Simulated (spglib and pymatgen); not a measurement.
```yaml
crystal:
  lattice:
    - [-1.99398, 1.99398, 5.12821]
    - [1.99398, -1.99398, 5.12821]
    - [1.99398, 1.99398, -5.12821]
  atoms:
    - { symbol: Nd, position: [0.00000, 0.00000, 0.00000] }
    - { symbol: Co, position: [0.25000, 0.75000, 0.50000] }
    - { symbol: Co, position: [0.75000, 0.25000, 0.50000] }
    - { symbol: Ge, position: [0.63296, 0.63296, 0.00000] }
    - { symbol: Ge, position: [0.36704, 0.36704, 0.00000] }
```

### Question
Compute the reciprocal basis b1, b2, b3 (a_i·b_j = 2π δ_ij).

### Answer
rows in 1/Å:
```
0.0000  1.5755  0.6126
1.5755  0.0000  0.6126
1.5755  1.5755  0.0000
```

Zone volume 3.041 Å⁻³.

### Question
Reduce the Γ-centred 8×8×8 Monkhorst–Pack mesh by symmetry and time reversal: how many points are left?

### Answer
59 of 512.

Structure: Materials Project mp-4999, relaxed with DFT. (spglib and pymatgen; tolerance 0.01 Å.)
